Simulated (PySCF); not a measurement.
Si(Me)(SiH3) (CH₆Si₂), SMILES C[Si][SiH3] (connectivity only; charge and spin as stated), neutral, multiplicity 1. Atoms are numbered in the order given.

```xyz
9

Si     1.0670     0.2301     0.2679
C      0.0590     1.8376     0.0633
H     -0.9875     1.8000     0.4099
H      0.0122     1.9981    -1.0342
H      0.5599     2.7164     0.4979
Si    -0.7954    -1.1708    -0.2243
H     -0.4691    -2.5953    -0.5359
H     -1.6272    -0.6188    -1.3422
H     -1.6437    -1.1556     1.0148
```
Charge 0, spin multiplicity 1.

Coordinates come from a ωB97X-D3(BJ)/def2-SVP optimisation.

All values below come from ωB97X/def2-TZVPD in PySCF.

Gas-phase values at a fixed geometry.

Computed frontier levels, gap, dipole moment and polarisability:
* **highest occupied level**: -8.32 eV
* **lowest empty level**: -0.77 eV
* **orbital gap**: 7.55 eV
* **dipole moment**: 1.11 D
* **quadrupole, principal values (traceless, Buckingham form, about the centre of nuclear charge)**: -5.98, 1.12, 4.87 D·Å
* **mean static polarisability**: 79.9 bohr³ (11.84 Å³)
* **polarisability, principal values**: 65.4, 77.6, 96.6 bohr³
